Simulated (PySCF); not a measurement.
Gas-phase reaction: 3 I₂ + B₂O₂ ⇌ 2 BI₃ + 2 O

Energies from PySCF (xtb for GFN2), thermal terms from the rigid-rotor harmonic-oscillator model, ideal gas at 1 bar. † marks an energy on the PBE0/def2-TZVP geometry and frequencies; other levels use their own. MP2 freezes the core. Open shells (unrestricted): O (multiplicity 3); the rest are closed-shell singlets. GFN2 has no spin-polarisation term. Spin-orbit splitting is ignored; it lowers the true energy and changes the entropy of O. I: scalar-relativistic def2 core potential, no spin-orbit coupling. MP2 isn't extrapolated to the basis-set limit.

```json
[
 {"level": "GFN2-xTB", "ΔH°(298 K), kJ": "___"},
 {"level": "M06-2X/def2-TZVP†", "ΔH°(298 K), kJ": "796"},
 {"level": "MP2/def2-SVP†", "ΔH°(298 K), kJ": "741"},
 {"level": "PBE/def2-SVP", "ΔH°(298 K), kJ": "844"},
 {"level": "PBE0/def2-QZVP†", "ΔH°(298 K), kJ": "___"},
 {"level": "PBE0/def2-SVP†", "ΔH°(298 K), kJ": "___"}
]
```

### Question
Complete the blanks.

### Answer

- GFN2-xTB, ΔH°(298 K), kJ: 1605
- PBE0/def2-QZVP†, ΔH°(298 K), kJ: 770
- PBE0/def2-SVP†, ΔH°(298 K), kJ: 739
